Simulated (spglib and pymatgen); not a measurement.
# NaNdS2 in I4₁/amd

Space group I4₁/amd, origin choice 1 (No. 141); a = 5.6999 Å, b = 5.6999 Å, c = 11.8942 Å, α = 90.00°, β = 90.00°, γ = 90.00°

```json
[
 {"atom": "Na", "site": "4b", "symmetry": "-4m2", "x": "0.0000", "y": "0.0000", "z": "0.5000"},
 {"atom": "Nd", "site": "4a", "symmetry": "-4m2", "x": "0.0000", "y": "0.0000", "z": "0.0000"},
 {"atom": "S", "site": "8e", "symmetry": "2mm.", "x": "0.0000", "y": "0.0000", "z": "0.2380"}
]
```

**Question.** Decompose the zone-centre vibrations into irreducible representations and say which are IR or Raman active.

**Answer.** Point group 4/mmm, 8 atoms in the primitive cell, 24 modes. Γ = A1g + 3B1g + 4Eg + 3A2u + B2u + 4Eu. Acoustic: A2u + Eu. IR active: 2A2u + 3Eu. Raman active: A1g + 3B1g + 4Eg. Silent: B2u. (Labels as in phonopy's character tables, standard setting.)

Structure: Materials Project mp-676360, relaxed with DFT. By spglib and pymatgen, symprec 0.01 Å.
